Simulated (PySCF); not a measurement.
Gas-phase reaction: GeH2 + 2 Cl → GeH2Cl2

Computed with PySCF and rigid-rotor harmonic-oscillator thermochemistry at 1 bar. † marks an energy on the PBE0/def2-TZVP geometry and frequencies; other levels use their own. CCSD(T) freezes the core. 6-31G* has spherical d functions here. Open shells (unrestricted): Cl (multiplicity 2, electronic degeneracy 6); the rest are closed-shell singlets. Spin-orbit splitting is ignored; it lowers the true energy and changes the entropy of Cl. B3LYP is the form with VWN-RPA correlation. Ge: all electrons, no relativistic terms. GeH2: computed as isolated molecules; such fragments, hydroxides, amides, oligomers or adducts are transient or little studied in the gas. CCSD(T) isn't extrapolated to the basis-set limit; its ΔH°(298 K) is -650.6 kJ in def2-SVP and -700.4 kJ in def2-TZVPP. The harmonic model lacks anharmonicity and excited electronic states, which grow with temperature; levels with a mode under 35 cm⁻¹ are left out.

ΔH° and ΔS° at 298 K: B3LYP/6-31G* -651 kJ, -255 J/K; BLYP/def2-TZVP† -653 kJ, -256 J/K; CCSD(T)/def2-TZVPP† -700 kJ, -256 J/K.

Task: With the heat capacities included, give log10 K (1 bar) at 500, 600, 1000, 1200, 2000 K from B3LYP/6-31G*, BLYP/def2-TZVP†, CCSD(T)/def2-TZVPP†.

Result: 
```csv
T (K),B3LYP/6-31G*,BLYP/def2-TZVP†,CCSD(T)/def2-TZVPP†
500,54.6,54.9,59.8
600,43.3,43.5,47.6
1000,20.6,20.7,23.2
1200,15.0,15.0,17.1
2000,3.7,3.7,4.9
```
